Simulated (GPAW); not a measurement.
**Dielectric function and optical constants of SbTePd2**

Aim: the dielectric function of SbTePd2, and the optical constants that follow from it.

Main program and level: GPAW 26.7.0; DFT, revPBE, plane-wave PAW (GPAW data sets), scalar-relativistic, RPA, optical limit.

Report form: the programs' logs are mostly left out.

## 1. Starting point

It takes space group P-6m2 (No. 187, hexagonal). Conventional cell: a = 4.155 Å, b = 4.155 Å, c = 5.700 Å, α = 90.00°, β = 90.00°, γ = 120.00°. Nearest to Te lie 6 Pd at 2.81 Å. Sb has 6 Pd at 2.77 Å nearest. Nearest to Pd lie 3 Sb at 2.77 Å and 2 Pd at 2.78 to 2.92 Å and 3 Te at 2.81 Å. Farther neighbours and most contacts between anions are not listed.

As a file:

```cif
data_structure
_symmetry_space_group_name_H-M 'P-6m2'
_symmetry_Int_Tables_number 187
_cell_length_a 4.1549
_cell_length_b 4.1549
_cell_length_c 5.7004
_cell_angle_alpha 90.000
_cell_angle_beta 90.000
_cell_angle_gamma 120.000
_cell_volume 85.22
loop_
_atom_site_label
_atom_site_type_symbol
_atom_site_symmetry_multiplicity
_atom_site_Wyckoff_symbol
_atom_site_fract_x
_atom_site_fract_y
_atom_site_fract_z
_atom_site_occupancy
Te1 Te 1 e 0.66667 0.33333 0.00000 1
Sb1 Sb 1 b 0.00000 0.00000 0.50000 1
Pd1 Pd 2 h 0.33333 0.66667 0.74369 1
```

## 2. Ground state

First the ground state: is it a metal or has it a gap?

This step: DFT, revPBE, plane-wave PAW (GPAW data sets), scalar-relativistic, ground state (GPAW 26.7.0).

gs.py

```python
from ase import Atoms
from ase.dft.bandgap import bandgap
from gpaw import GPAW, PW, FermiDirac

atoms = Atoms(['Te', 'Sb', 'Pd', 'Pd'],
              cell=[[4.154875010907, 0.000000000029, 0.000000000000],
                    [-2.077437505478, 3.598227308980, 0.000000000000],
                    [0.000000000000, 0.000000000000, 5.700438180000]],
              scaled_positions=[[0.666666666667, 0.333333333333, 0.000000000000],
                                [0.000000000000, 0.000000000000, 0.500000000000],
                                [0.333333333333, 0.666666666667, 0.743688350000],
                                [0.333333333333, 0.666666666667, 0.256311650000]],
              pbc=[True, True, True])
atoms.calc = GPAW(mode=PW(500), xc='revPBE', kpts={'size': (6, 6, 4), 'gamma': True},
                  occupations=FermiDirac(0.05), maxiter=150, txt='gs.txt')
print('energy (eV)', atoms.get_potential_energy())
print('Fermi level (eV)', atoms.calc.get_fermi_level())
print('valence electrons', atoms.calc.get_number_of_electrons())
print('gap (eV)', bandgap(atoms.calc, output=None)[0])
print('direct gap (eV)', bandgap(atoms.calc, direct=True, output=None)[0])
atoms.calc.write('gs.gpw')
```

Launch:

```
$ OMP_NUM_THREADS=1 python gs.py
```

Run time: 37 s. Hardware: 1 thread of Arm Neoverse V1, shared host; peak memory 0.19 GiB.

This step gave:

```
energy       : -15.23 eV
Fermi energy : 8.664 eV
electrons    : 53
```

There are states at the Fermi level within the smearing, so the occupations stay smeared and the carriers get a Drude term.

## 3. Bands for the response

At the fixed density, many empty bands are solved on the mesh of the response, since the spectrum sums over them.

This step: DFT, revPBE, plane-wave PAW (GPAW data sets), scalar-relativistic, bands at fixed density (GPAW 26.7.0).

nscf.py

```python
from ase.dft.bandgap import bandgap
from gpaw import GPAW, FermiDirac

calc = GPAW('gs.gpw').fixed_density(kpts={'size': (10, 10, 6), 'gamma': True}, nbands=74, convergence={'bands': 68},
                                    occupations=FermiDirac(0.05), txt='nscf.txt')
print('gap (eV)', bandgap(calc, output=None)[0])
print('direct gap (eV)', bandgap(calc, direct=True, output=None)[0])
print('top band over the Fermi level (eV)', min(calc.get_eigenvalues(kpt=k)[67] for k in range(len(calc.get_ibz_k_points()))) - calc.get_fermi_level())
calc.write('full.gpw', mode='all')
```

Launch:

```
$ OMP_NUM_THREADS=1 python nscf.py
```

It took 15 min on 1 thread; peak memory 0.36 GiB.

## 4. Dielectric function, RPA

Local fields let the induced charge screen the field inside the cell, which as a rule lowers ε, most along directions where the density is uneven.

This step: DFT, revPBE, plane-wave PAW (GPAW data sets), scalar-relativistic, RPA, optical limit (GPAW 26.7.0).

df.py

```python
from gpaw.response.df import DielectricFunction

df = DielectricFunction('full.gpw', frequencies={'type': 'nonlinear', 'domega0': 0.03, 'omega2': 8},
                        ecut=80,
                        eta=0.1,
                        nbands=68,
                        rate=0.1,
                        txt='df.txt')
for direction in ['x', 'z']:
    df.get_dielectric_function(xc='RPA', direction=direction, filename=f'df_{direction}.csv')
```

Launch:

```
$ OMP_NUM_THREADS=1 python df.py
```

It took 64 s on 1 thread; peak memory 0.68 GiB.

Read-outs, printed or worked out from the files:

```
centre of weight of the strongest loss peak in the window : 19.41 eV
```

Some rows of df_x.csv (energy; Re and Im without local fields; Re and Im with them):

```text
0.000000, 2541.779460, 0.000000, 2540.622317, 0.000000
0.651243, -35.242292, 95.752613, -36.169831, 95.210715
1.347938, -14.951670, 25.677835, -15.261566, 25.460143
2.095014, -7.046591, 14.073115, -7.326006, 13.770344
2.898142, -3.846266, 9.573853, -3.861274, 9.287274
3.763875, -0.689329, 5.807986, -0.885175, 5.760280
4.699832, 0.835525, 7.048822, 0.583248, 6.854831
5.714917, -2.450974, 6.381708, -2.632492, 6.095823
6.819608, -0.784602, 3.435868, -0.997448, 3.163187
8.026317, -0.785421, 4.143690, -0.720335, 3.736235
9.349861, -1.459261, 3.031782, -1.307028, 2.797812
10.808071, -1.108559, 2.161557, -0.966199, 1.959595
12.422601, -0.912623, 1.493432, -0.632300, 1.442925
14.220012, -0.413309, 0.959855, -0.306409, 0.991419
16.233242, -0.162154, 0.714705, -0.150124, 0.668041
18.503643, -0.023492, 0.494624, 0.031258, 0.469229
21.083856, 0.182161, 0.392751, 0.270989, 0.376853
24.041937, 0.381344, 0.224254, 0.421205, 0.224106
27.467452, 0.536081, 0.176945, 0.592210, 0.179687
```

Sum at mesh points, not converged in k. Table of Im ε by photon energy; read off at these points:

```tsv
photon energy (eV)	E ∥ x	E ∥ z
1	42.5	31.0
2	15.5	14.6
3	8.21	5.36
4	7.00	7.88
5	7.05	6.55
6	5.17	4.71
7	3.36	3.88
8	3.77	4.06
9	3.20	2.46
10	2.07	1.81
11	1.84	1.88
12	1.29	1.65
13	1.25	1.17
14	0.954	1.20
15	0.946	1.31
16	0.677	0.866
17	0.628	0.777
18	0.542	0.663
19	0.416	0.543
20	0.391	0.442
21	0.372	0.359
22	0.302	0.298
23	0.267	0.300
24	0.227	0.230
25	0.202	0.251
26	0.193	0.235
27	0.184	0.226
28	0.188	0.221
```

Values under 1 per cm are given as 1; sum at mesh points, not converged in k. Table of absorption coefficient by photon energy:

```tsv
photon energy (eV)	E ∥ x (1/cm)	E ∥ z (1/cm)
1.01	5.7e5	7.0e5
1.99	7.3e5	7.9e5
3.02	7.7e5	6.2e5
3.98	7.1e5	7.9e5
4.98	1.1e6	1.1e6
6.02	1.2e6	1.2e6
6.99	1.1e6	9.9e5
8.03	1.2e6	1.4e6
9.02	1.4e6	1.2e6
10.03	1.3e6	1.1e6
11.03	1.4e6	1.2e6
12.02	1.2e6	1.3e6
13.00	1.3e6	1.2e6
14.04	1.2e6	1.2e6
14.96	1.2e6	1.3e6
16.03	1.1e6	1.2e6
16.96	1.0e6	1.1e6
18.05	9.4e5	1.1e6
18.97	7.7e5	9.7e5
20.06	7.0e5	8.3e5
20.95	6.4e5	7.2e5
22.02	5.5e5	5.5e5
23.01	4.9e5	5.7e5
24.04	4.1e5	4.2e5
24.97	3.6e5	4.6e5
25.94	3.5e5	4.2e5
26.95	3.3e5	4.2e5
28.00	3.4e5	4.1e5
```

Sum at mesh points, not converged in k. Table of loss function −Im 1/ε at q → 0 by energy loss; read off at these points:

```tsv
energy loss (eV)	E ∥ x	E ∥ z
1.0	0.0203	0.0107
2.0	0.0500	0.0411
3.0	0.100	0.153
4.0	0.142	0.127
5.0	0.136	0.133
6.0	0.168	0.182
7.0	0.272	0.257
8.0	0.256	0.220
9.0	0.274	0.351
10.0	0.390	0.523
11.0	0.410	0.510
12.0	0.663	0.544
13.0	0.660	0.777
14.0	0.878	0.812
15.0	0.925	0.736
16.0	1.37	1.05
17.0	1.58	1.28
18.0	1.84	1.51
18.9	2.26	1.82
19.0	2.24	1.84
20.0	1.97	2.08
20.4	2.14	2.12
21.0	1.72	2.26
22.0	1.61	1.70
23.0	1.30	1.61
24.0	1.00	1.11
25.0	0.716	0.938
26.0	0.628	0.747
27.0	0.510	0.708
28.0	0.448	0.592
```

The reflectivity at normal incidence has structure finer than the step of the table below, so its rows give means over 1 eV, whole bins alone (the curve runs from 0.305 to 28.2 eV). Peaks (eV: height): E ∥ x 5.8: 46.2, 9.6: 40.2; E ∥ z 0.9: 88.2, 5.6: 45.8, 8.6: 40.9.

Sum at mesh points, not converged in k. The reflectivity at normal incidence by photon energy; means over each step:

```tsv
photon energy (eV)	E ∥ x (%)	E ∥ z (%)
1	75.3	80.3
2	62.6	70.8
3	49.9	47.4
4	38.7	37.6
5	39.0	42.5
6	42.6	40.3
7	33.3	32.4
8	31.7	35.1
9	36.4	36.2
10	35.8	28.8
11	35.2	25.8
12	31.0	27.6
13	30.4	24.9
14	28.3	21.5
15	27.9	24.1
16	25.4	24.8
17	21.1	20.6
18	19.5	19.8
19	15.9	18.0
20	12.3	15.7
21	9.48	13.0
22	7.84	9.09
23	6.35	8.19
24	4.93	5.53
25	3.54	4.13
26	2.88	3.39
27	2.20	3.02
```

Sum at mesh points, not converged in k. Table of Im ε, E ∥ x by photon energy; read off at these points:

```tsv
photon energy (eV)	without local fields	with local fields
1	42.9	42.5
2	15.8	15.5
3	8.42	8.21
4	7.25	7.00
5	7.31	7.05
6	5.47	5.17
7	3.68	3.36
8	4.19	3.77
9	3.48	3.20
10	2.28	2.07
11	2.02	1.84
12	1.54	1.29
13	1.25	1.25
14	0.943	0.954
15	0.921	0.946
16	0.703	0.677
17	0.709	0.628
18	0.574	0.542
19	0.450	0.416
20	0.428	0.391
21	0.396	0.372
22	0.294	0.302
23	0.257	0.267
24	0.226	0.227
25	0.214	0.202
26	0.197	0.193
27	0.191	0.184
28	0.189	0.188
```

Optical constants at common wavelengths, from n + ik = √ε:

```tsv
wavelength (nm)	n x	k x	R (%) x	1/α x	n z	k z	R (%) z	1/α z
1550	3.81	7.453	80.6	17 nm	4.31	10.353	87.3	12 nm
1064	3.19	5.803	75.1	15 nm	2.58	5.557	76.4	15 nm
800	2.33	4.505	70.3	14 nm	2.31	5.008	74.4	13 nm
633	2.22	3.622	62.2	14 nm	1.88	4.004	69.1	13 nm
532	1.95	3.254	59.6	13 nm	1.30	3.713	72.8	11 nm
450	1.72	2.662	52.5	13 nm	1.04	2.339	56.7	15 nm
365	1.67	2.272	45.6	13 nm	1.77	1.799	35.1	16 nm
```

A polished face would reflect 65 % of daylight and look faintly yellow-green (CIE x = 0.322, y = 0.349 under D65).

## 5. Outcome

```
centre of weight of the strongest loss peak in the window, first axis : 19.4 eV
```

What this shows: At this level (revPBE, RPA) SbTePd2 is a metal. The mesh is too coarse to trust the carriers' weight, the reflectivity or the colour to better than tens of per cent. A polished face would reflect 65 % of daylight and look faintly yellow-green (CIE x = 0.322, y = 0.349 under D65). The carriers' damping of 0.1 eV is typed, not computed; it shapes the response at the lowest energies. Spin-orbit coupling is left out although heavy atoms are present. The curves end at 28 eV, about where the summed bands run out. In this version of GPAW the matrix elements of the optical limit are incomplete, which can lower ε − 1 by up to a tenth where first-row anions or d states rule, and shift it by more in d metals. GPAW's carrier term has the form −ωp²/(ω + i·rate)², which damps like twice the rate and fails at low energy, so the curves leave the lowest energies out. The sum runs over mesh points 0.18 Å⁻¹ apart with no interpolation, so peaks are partly noise of the mesh, and the Drude plasma energy, a sum over the Fermi surface, isn't converged.

[Machine, clock and banner lines and Python warnings are left out of the logs.]

[Logs are printed without paths, hosts, clocks, repeated set-up lines and the standing remarks that a program may print on its own settings, such as how far it seeks lower states.]

[Hosts, paths, dates, database ids (printed as entryN), source tags and the programs' standing remarks are cut or masked in the printed files.]
